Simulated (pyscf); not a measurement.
Thermochemistry of product channels of H₂C=CH–F + H atom (H•) on the doublet surface, in kJ/mol, from ωB97M-D3(BJ)/def2-TZVP energies (ideal gas, 1 atm, RRHO with modes under 100 cm⁻¹ raised to 100, one conformer, R ln 2 for rigid chiral ones). Single points on ωB97X-D3(BJ)/def2-SVP structures (PySCF, gas phase).

```tsv
products	ΔE	ΔH(298 K)	ΔG(600 K)	ΔG(1200 K)
acetylene (HC≡CH) + F atom (F•) + hydrogen (H₂)	?	+243.3	+172.7	+97.5
:HC–CH₃ [triplet] + F atom (F•)	+346.3	+354.8	+333.9	?
```

Complete the blanks.


- acetylene (HC≡CH) + F atom (F•) + hydrogen (H₂), ΔE: +254.1
- :HC–CH₃ [triplet] + F atom (F•), ΔG(1200 K): +314.7

These are energies of the channels, which say nothing of barriers. :HC–CH₃ [triplet] lies 305.9 kJ/mol over its isomer H₂C=CH₂, and others may lie lower still (electronic energy, ωB97M-D3(BJ)). Left out: orbital degeneracy and the spin-orbit lowering of F.
